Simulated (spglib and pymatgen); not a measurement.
```
CELL_PARAMETERS angstrom
     -3.79780     5.46854     3.94485
      3.79780    -5.46854     3.94485
      3.79780     5.46854    -3.94485
ATOMIC_POSITIONS crystal
  In 0.00000 0.50000 0.50000
  In 0.50000 0.50000 0.00000
  Ni 0.00000 0.00000 0.50000
  Ni 0.00000 0.50000 0.00000
  Ag 0.50000 0.00000 0.50000
  Ag 0.00000 0.00000 0.00000
  Ag 0.50000 0.50000 0.50000
  Ag 0.50000 0.00000 0.00000
  F  0.33175 0.73134 0.60041
  F  0.66825 0.26866 0.39959
  F  0.63093 0.73134 0.89959
  F  0.36907 0.26866 0.10041
  F  0.04997 0.63615 0.82484
  F  0.95003 0.36385 0.17516
  F  0.31131 0.22513 0.67516
  F  0.68869 0.77487 0.32484
  F  0.95003 0.77487 0.58618
  F  0.04997 0.22513 0.41382
  F  0.68869 0.36385 0.91382
  F  0.31131 0.63615 0.08618
  F  0.07828 0.82828 0.25000
  F  0.92172 0.17172 0.75000
```

**Question.** Convert this structure to an XYZ file.

**Answer.** 
```xyz
22
Lattice="-3.7978 5.4685 3.9449 3.7978 -5.4685 3.9449 3.7978 5.4685 -3.9449" Properties=species:S:1:pos:R:3 pbc="T T T"
In     3.7978     0.0000     0.0000
In     0.0000     0.0000     3.9449
Ni     1.8989     2.7343    -1.9724
Ni     1.8989    -2.7343     1.9724
Ag     0.0000     5.4685     0.0000
Ag     0.0000     0.0000     0.0000
Ag     1.8989     2.7343     1.9724
Ag    -1.8989     2.7343     1.9724
F      3.7978     1.0982     1.8252
F      0.0000     4.3704     2.1196
F      3.7978     4.3704     1.8252
F      0.0000     1.0982     2.1196
F      5.3588     1.3051    -0.5472
F     -1.5610     4.1634     4.4921
F      2.2368     4.1634    -0.5472
F      1.5610     1.3051     4.4921
F      1.5610     4.1634     4.4921
F      2.2368     1.3051    -0.5472
F      2.2368     6.7737     0.5472
F      1.5610    -1.3051     3.3976
F      3.7978    -2.7343     2.5900
F      0.0000     8.2028     1.3548
```

Coordinates from mp-1212006 of the Materials Project (computed, not measured). Analysis: spglib and pymatgen, 0.01 Å.
